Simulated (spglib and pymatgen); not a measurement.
```
BaFe2S3
1.0
    4.37662    -5.37366     0.00000
    4.37662     5.37366     0.00000
    0.00000     0.00000     5.16512
Ba Fe S
2 4 6
Direct
  0.68289   0.31711   0.25000
  0.31711   0.68289   0.75000
  0.14518   0.14518   0.00000
  0.85482   0.85482   0.00000
  0.85482   0.85482   0.50000
  0.14518   0.14518   0.50000
  0.81939   0.60001   0.75000
  0.18061   0.39999   0.25000
  0.60001   0.81939   0.25000
  0.39999   0.18061   0.75000
  0.88982   0.11018   0.75000
  0.11018   0.88982   0.25000
```

Problem. Give the reciprocal lattice vectors (with 2π) and the volume of the Brillouin zone.

Solution. rows in 1/Å:
```
 0.7178  -0.5846   0.0000
 0.7178   0.5846   0.0000
 0.0000   0.0000   1.2165
```

Zone volume 1.021 Å⁻³.

Problem. How many irreducible k-points remain of a Γ-centred 6×6×8 mesh, with time reversal?

Solution. 65 of 288.

The structure is the DFT-relaxed one (GGA, GGA+U or r2SCAN) of Materials Project entry mp-22739. By spglib and pymatgen, symprec 0.01 Å.
